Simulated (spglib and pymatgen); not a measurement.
# K2TeO4 in P2₁/c

Space group P2₁/c (No. 14); a = 6.229 Å, b = 8.051 Å, c = 12.131 Å, α = γ = 90.00°, β = 116.08°

```json
[
 {"atom": "K", "site": "4e", "symmetry": "1", "x": "0.7871", "y": "0.2027", "z": "0.0824"},
 {"atom": "K", "site": "4e", "symmetry": "1", "x": "0.4996", "y": "0.0042", "z": "0.2646"},
 {"atom": "Te", "site": "4e", "symmetry": "1", "x": "0.1505", "y": "0.2291", "z": "0.4245"},
 {"atom": "O", "site": "4e", "symmetry": "1", "x": "0.3134", "y": "0.3833", "z": "0.3811"},
 {"atom": "O", "site": "4e", "symmetry": "1", "x": "0.2255", "y": "0.0241", "z": "0.3895"},
 {"atom": "O", "site": "4e", "symmetry": "1", "x": "0.2418", "y": "0.2441", "z": "0.0888"},
 {"atom": "O", "site": "4e", "symmetry": "1", "x": "0.1728", "y": "0.7597", "z": "0.1557"}
]
```

**Question.** Decompose the zone-centre vibrations into irreducible representations and say which are IR or Raman active.

**Answer.** Point group 2/m, 28 atoms in the primitive cell, 84 modes. Γ = 21Ag + 21Bg + 21Au + 21Bu. Acoustic: Au + 2Bu. IR active: 20Au + 19Bu. Raman active: 21Ag + 21Bg. Silent: none. (Labels as in phonopy's character tables, standard setting.)

Coordinates from mp-773785 of the Materials Project (computed, not measured). By spglib and pymatgen, symprec 0.01 Å.
